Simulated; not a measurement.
Final energies of [C4H9Si]+ in kcal/mol relative to the state "singlet", each level at its own relaxed geometry (unnamed code in def2-TZVP; open shells unrestricted; singlets unrestricted at PBE, unrestricted at r2SCAN, unrestricted at B3LYP (VWN5), unrestricted at PBE0). An optimiser finds the nearest stationary point, so a lower structure may exist.

The multiplicity alone is fixed; the levels may sit in different spatial states of the open shells.

The structure taken as zero, at PBE0/def2-TZVP:

```xyz
14

C      2.3159    -0.5864    -0.3842
C      1.4998     0.4273    -0.0571
Si    -0.2808     0.1882     0.0880
C     -1.3404     1.6134     0.5059
C     -1.0459    -1.4456    -0.1978
H      1.9530    -1.5909    -0.5789
H      3.3896    -0.4466    -0.4690
H      1.9201     1.4128     0.1280
H     -1.6228     2.1164    -0.4299
H     -2.2635     1.3054     1.0012
H     -0.8109     2.3452     1.1199
H     -1.4716    -1.8048     0.7475
H     -0.3574    -2.1983    -0.5802
H     -1.8851    -1.3361    -0.8935
```
Charge +1, spin multiplicity 1.

Some of these ends are very flat (a mode under 20 cm⁻¹), so their symmetry is not resolved and earns no star.

```json
[
 {"state": "triplet", "ends at PBE0 as": "bonds of the start (C1)", "PBE": "56.0", "r2SCAN": "50.6", "B3LYP (VWN5)": "56.8", "PBE0": "(withheld)"},
 {"state": "singlet", "ends at PBE0 as": "bonds of the start (C1)", "PBE": "0.0", "r2SCAN": "0.0", "B3LYP (VWN5)": "0.0", "PBE0": "0.0"}
]
```

### Question
Estimate the withheld PBE0 energies.

### Answer

- triplet, PBE0: 54.4
